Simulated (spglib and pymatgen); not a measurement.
NaTi(SiO$_{3}$)$_{2}$: one structure

Consider the following.

```xyz
20
Lattice="4.9670 -4.4177 0.0000 4.9670 4.4177 0.0000 -1.4795 0.0000 5.1022" Properties=species:S:1:pos:R:3 pbc="T T T"
Na     4.5971     1.7230     1.2756
Na     3.8574    -1.7230     3.8267
Ti     3.8574     3.6359     3.8267
Ti     4.5971    -3.6359     1.2756
Si     1.8106     0.8226     3.7810
Si     6.6438    -0.8226     1.3213
Si     5.9041     0.8226     3.8724
Si     2.5503    -0.8226     1.2298
O      6.0263    -2.2664     0.9762
O      2.4282     2.2664     4.1261
O      3.1679    -2.2664     1.5750
O      5.2865     2.2664     3.5273
O      8.2272    -0.7606     1.7828
O      0.2273     0.7606     3.3195
O      0.9670    -0.7606     0.7683
O      7.4875     0.7606     4.3339
O      5.7328    -0.0764     2.4827
O      2.7217     0.0764     2.6195
O      3.4614    -0.0764     0.0684
O      4.9930     0.0764     5.0339
```

**Question.** Reduce this cell to its standard setting and name the space group.

**Answer.** Monoclinic, point group 2/m, Pearson symbol mS40; the primitive cell holds 20 atoms. Sites, in one of the equivalent choices of origin:

Space group C2/c (No. 15); a = 9.9339 Å, b = 8.8354 Å, c = 5.3124 Å, α = γ = 90.00°, β = 106.17°

```csv
atom,site,symmetry,x,y,z
Na,4e,2,0.0000,0.3050,0.2500
Ti,4e,2,0.0000,0.0885,0.7500
Si,8f,1,0.2926,0.0931,0.2410
O,8f,1,0.3649,0.2565,0.3087
O,8f,1,0.1198,0.0861,0.1506
O,8f,1,0.3504,0.0087,0.0134
```

Structure: Materials Project mp-6465, relaxed with DFT. Worked out with spglib and pymatgen to 0.01 Å.
